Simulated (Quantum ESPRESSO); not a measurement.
Habitual settings against a tight run: ZrSnTe (P1, 6 atoms in the cell)

Self-consistent single point.

```
CELL_PARAMETERS angstrom
      4.09708     0.00000     0.00000
      0.00000     4.09708     0.00000
      0.00000     0.00000     8.78584
ATOMIC_POSITIONS crystal
  Zr 0.48111 0.02460 0.25353
  Zr 0.00268 0.49512 0.74063
  Sn 0.99483 0.98531 0.00317
  Sn 0.49865 0.49754 0.99635
  Te 0.51485 0.99818 0.62643
  Te 0.00788 0.49925 0.37989
```

Level of theory: PBEsol, SSSP 1.1.2 efficiency (PBE) pseudopotentials (plane waves; Quantum ESPRESSO).

Base settings: ecutwfc = 40 Ry; ecutrho = 320 Ry; occupations = smearing; smearing = gauss; degauss = 0.019992 Ry; input_dft = pbesol; potentials = {Zr: Zr_pbe_v1.uspp.F.UPF, Sn: Sn_pbe_v1.uspp.F.UPF, Te: Te_pbe_v1.uspp.F.UPF}; K_POINTS = automatic 4 4 2 0 0 0; conv_thr = 1e-09 Ry.

Tight run (finer mesh or higher cutoff; not a proven limit): ecutwfc: 40 Ry → 56 Ry; ecutrho: 320 Ry → 448 Ry; conv_thr: 1e-09 Ry → 7.3e-11 Ry; K_POINTS: automatic 4 4 2 0 0 0 → automatic 6 6 3 0 0 0. It gave Fermi level (on the code's own zero) 11.92 eV; pressure -2.30 GPa; largest force (vector length) 1.282 eV/Å.

Quick runs, as changes from the base:
- A: the base itself
- B: ecutwfc: 40 Ry → 20 Ry; ecutrho: 320 Ry → 160 Ry; degauss: 0.019992 Ry → 0.0147 Ry; conv_thr: 1e-09 Ry → 7.3e-06 Ry; K_POINTS: automatic 4 4 2 0 0 0 → automatic 4 4 4 1 1 1
- C: ecutwfc: 40 Ry → 24 Ry; ecutrho: 320 Ry → 192 Ry; smearing: gauss → fd; degauss: 0.019992 Ry → 0.0099958 Ry; conv_thr: 1e-09 Ry → 7.3e-05 Ry; K_POINTS: automatic 4 4 2 0 0 0 → automatic 3 3 3 0 0 0
- D: ecutwfc: 40 Ry → 20 Ry; ecutrho: 320 Ry → 160 Ry; smearing: gauss → mp; degauss: 0.019992 Ry → 0.0147 Ry; K_POINTS: automatic 4 4 2 0 0 0 → automatic 2 2 2 0 0 0
- E: ecutwfc: 40 Ry → 24 Ry; ecutrho: 320 Ry → 192 Ry; K_POINTS: automatic 4 4 2 0 0 0 → automatic 1 1 1 0 0 0

Energies are extrapolated to zero smearing width, which holds to low order in the width alone (under cold and Methfessel-Paxton smearing the free energy itself is taken).

Dashes: pressure of B, C, not trusted under this conv_thr with d or f elements; time of D, E, under 30 s.

The count of work is k-points × plane waves × bands × iterations; it is no time. Core times come from one kind of shared machine and are given to one figure; runs under 30 s give none.

The starting cell comes from a database of computed structures (which also holds hypothetical and non-ambient phases and stackings), without a prior relaxation at this level. Its atoms were displaced at random from the sites of space group no. 129. In the base run, forces exceed 1 eV/Å. Without a gap this mesh is coarse (it stands for a supercell whose shortest vector is 16 Å).

```tsv
run	energy less tight (meV/atom)	pressure less tight (GPa)	largest miss in a force vector (eV/Å)	count of work / tight	core time / tight (rough)
A	7.9	0.14	0.078	0.18	0.2
B	285.6	–	0.106	0.068	0.09
C	57.9	–	0.259	0.039	0.08
D	546.3	-13.74	0.197	0.026	–
E	1918.6	12.45	4.134	0.0047	–
```

Among the runs at the tight run's level, the energy misses run from 7.9 to 1918.6 meV/atom.

Left out of this page: 1 run of the series outside the window shown, repeating another row's setting, or not comparable.
